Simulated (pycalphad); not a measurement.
# Effect of Zn content in Cu-Zn

All values are pycalphad results on the COST 507 light-alloy database (1999) (1 atm), not direct measurements. No gas phase is included, though pure Zn would boil below 1357 K. The database dates from 1999; later assessments differ in places, in temperatures and in the compounds included. Phase fractions are per mole of atoms. Kinetics are ignored, which matters at the lower temperatures.

```
alloy             liquidus (K)  first solid  solidus (K)  phases at 450 K
----------------  ------------  -----------  -----------  ---------------
Cu-0.24Zn (at.%)          1357          fcc         1357         fcc 1.00
Cu-0.49Zn (at.%)          1356          fcc         1355         fcc 1.00
Cu-0.73Zn (at.%)             …          fcc            …         fcc 1.00
Cu-0.97Zn (at.%)          1354          fcc         1353         fcc 1.00
Cu-2.91Zn (at.%)          1348          fcc         1344         fcc 1.00
```

What belongs in the gaps?


- Cu-0.73Zn (at.%), liquidus (K): 1355
- Cu-0.73Zn (at.%), solidus (K): 1354
